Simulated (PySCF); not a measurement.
Gas-phase reaction: GaCl₂ + Ga(OH)₃ → 2 GaCl + 3 OH

Method: PySCF energies plus ideal-gas RRHO corrections (1 bar). † marks an energy on the PBE0/def2-TZVP geometry and frequencies; other levels use their own. MP2 and CCSD(T) freeze the core. 6-31G* has spherical d functions here. Open shells (unrestricted): GaCl₂ (multiplicity 2), OH (multiplicity 2); the rest are closed-shell singlets. Spin-orbit splitting is ignored; it lowers the true energy and changes the entropy of OH. B3LYP is the form with VWN-RPA correlation. Ga: all electrons, no relativistic terms. GaCl₂, Ga(OH)₃: computed as isolated molecules; such fragments, hydroxides, amides, oligomers or adducts are transient or little studied in the gas. MP2 isn't extrapolated to the basis-set limit. CCSD(T) isn't extrapolated to the basis-set limit.

CCSD(T)/def2-SVP† gives ΔH°(298 K) = 835 kJ.

What do B3LYP/6-31G*, MP2/def2-TZVPP†, LDA/def2-TZVP† give?

B3LYP/6-31G*: 766 kJ; MP2/def2-TZVPP†: 977 kJ; LDA/def2-TZVP†: 1081 kJ. For scale, ΔH°(298 K) is 835 kJ at this level, 848 kJ at ωB97M-V/def2-TZVP†, and runs from 516 to 1212 kJ over the 20 levels computed.
